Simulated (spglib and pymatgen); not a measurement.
Film: K2SbF5, Cmcm (No. 63), a = 6.2240 Å, b = 13.1385 Å, c = 6.5225 Å, α = β = γ = 90.00°.

Substrate: AlN, P6₃mc (No. 186), a = b = 3.1286 Å, c = 5.0170 Å, α = β = 90.00°, γ = 120.00°; face (110).

Task: How well do low-index faces of K2SbF5 match AlN (110)? Give a small common cell within about 3 % in length and 1 % in angle.

Result: One answer among several that fit: lattice matching after Zur and McGill, cells up to 250 Å², about 3 % in length and 1 % in angle, strain as put on the film; geometry alone, chemistry at the interface ignored.

```json
[
 {"film face": "(100)", "film meshes": "none", "substrate meshes": "–", "area (Å²)": "–", "side 1 (Å)": "–", "side 2 (Å)": "–", "angle (°)": "–", "strain 1 (%)": "–", "strain 2 (%)": "–"},
 {"film face": "(010)", "film meshes": "none", "substrate meshes": "–", "area (Å²)": "–", "side 1 (Å)": "–", "side 2 (Å)": "–", "angle (°)": "–", "strain 1 (%)": "–", "strain 2 (%)": "–"},
 {"film face": "(001)", "film meshes": "6", "substrate meshes": "9", "area (Å²)": "244.7", "side 1 (Å)": "7.38", "side 2 (Å)": "33.15", "angle (°)": "88.0", "strain 1 (%)": "+1.6", "strain 2 (%)": "-1.9"},
 {"film face": "(110)", "film meshes": "none", "substrate meshes": "–", "area (Å²)": "–", "side 1 (Å)": "–", "side 2 (Å)": "–", "angle (°)": "–", "strain 1 (%)": "–", "strain 2 (%)": "–"}
]
```

AlN: Structure: Materials Project mp-661, relaxed with DFT.

Coordinates from mp-3379 of the Materials Project (computed, not measured). Worked out with spglib and pymatgen to 0.01 Å.
